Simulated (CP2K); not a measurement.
## How far to go with the k-point mesh: SrGaSnH (P3m1, 4 atoms in the cell)

```
CELL_PARAMETERS angstrom
      4.47396     0.00000     0.00000
     -2.23698     3.87456     0.00000
      0.00000     0.00000     5.15002
ATOMIC_POSITIONS crystal
  Sr 0.00000 0.00000 0.00817
  Ga 0.66667 0.33333 0.60088
  Sn 0.33333 0.66667 0.45056
  H  0.66667 0.33333 0.93940
```

Computed with CP2K with PBEsol, GPW, DZVP-MOLOPT-SR-GTH basis, GTH-PBE potentials (GTH_POTENTIALS).

Base settings: CUTOFF = 600 Ry; REL_CUTOFF = 50 Ry; SMEAR/METHOD = FERMI_DIRAC; ELECTRONIC_TEMPERATURE = 232.09 K; KPOINTS/SCHEME = MONKHORST-PACK 3 3 2; GAMMA_CENTERED = T; XC_FUNCTIONAL = PBE:PBESOL; Sr/BASIS_SET = DZVP-MOLOPT-SR-GTH; Sr/POTENTIAL = GTH-PBE-q10; Ga/BASIS_SET = DZVP-MOLOPT-SR-GTH.

Moved along: GAMMA_CENTERED.

The second cell is the first with its lattice scaled by 0.98.

Only quantities that move along the ladder and can be compared are tabulated.

The starting cell comes from a database of computed structures (which also holds hypothetical and non-ambient phases and stackings), without a prior relaxation at this level. Its lattice was rescaled by up to half a per cent. One atom was moved a little off its site on purpose. Values carry the incompleteness of an atom-centred basis. The potentials were made for another functional than the one used.

| KPOINTS/SCHEME | free energy less the last step's (meV/atom) | energy of the compressed cell less the first (meV/atom) | pressure (GPa) | largest difference of a force vector from the last step's (eV/Å) | gap on the mesh (eV) |
|---|---|---|---|---|---|
| MONKHORST-PACK 2 2 1 | 571.43 | 23.33 | 1.42 | 1.114 | 0.966 |
| MONKHORST-PACK 2 2 2 | 357.85 | 14.77 | 0.29 | 0.588 | 0.244 |
| MONKHORST-PACK 3 3 2 | 95.25 | 6.15 | -0.74 | 0.138 | 0.398 |
| MONKHORST-PACK 3 3 3 | 80.27 | 6.03 | -0.72 | 0.142 | 0.647 |
| MONKHORST-PACK 4 4 3 | 23.07 | 5.46 | -0.80 | 0.046 | 0.563 |
| MONKHORST-PACK 5 5 4 | 10.76 | 5.14 | -0.85 | 0.028 | 0.400 |
| MONKHORST-PACK 6 6 4 | 4.19 | 5.31 | -0.83 | 0.012 | 0.331 |
| MONKHORST-PACK 6 6 5 | 4.57 | 5.38 | -0.82 | 0.010 | 0.435 |
| MONKHORST-PACK 7 7 5 | 2.01 | 5.50 | -0.80 | 0.004 | 0.420 |
| MONKHORST-PACK 7 7 6 | 2.21 | 5.46 | -0.81 | 0.006 | 0.299 |
| MONKHORST-PACK 8 8 6 | 1.07 | 5.54 | -0.80 | 0.003 | 0.334 |
| MONKHORST-PACK 9 9 7 | 0.48 | 5.62 | -0.79 | 0.001 | 0.365 |
| MONKHORST-PACK 10 10 8 | 0.22 | 5.64 | -0.79 | 0.001 | 0.324 |
| MONKHORST-PACK 11 11 8 | 0.08 | 5.67 | -0.78 | 0.000 | 0.323 |
| MONKHORST-PACK 12 12 9 | 0.00 | 5.68 | -0.78 | 0.000 | 0.352 |

Coarsest KPOINTS/SCHEME that holds the pressure within 0.5 GPa of the last step, with all finer ones: MONKHORST-PACK 3 3 2; the step before is off by 1.1 GPa.

Coarsest KPOINTS/SCHEME that holds the forces within 0.005 eV/Å of the last step, with all finer ones: MONKHORST-PACK 8 8 6; the step before is off by 0.006 eV/Å.

Coarsest KPOINTS/SCHEME that holds the free energy within 5 meV/atom of the last step, with all finer ones: MONKHORST-PACK 6 6 4; the step before is off by 11 meV/atom.

The energy difference between the two cells stays within 1 meV/atom of the last step's from MONKHORST-PACK 3 3 2 on, the total only from MONKHORST-PACK 9 9 7 on: much of the error is common to both cells and cancels.

Two neighbours can agree and both be off: MONKHORST-PACK 6 6 4 and MONKHORST-PACK 6 6 5 differ by 0.38 meV/atom in the free energy, yet lie about 4.6 meV/atom from the last step.

The gap on the mesh jumps up and down from mesh to mesh; it is no smooth measure of convergence.
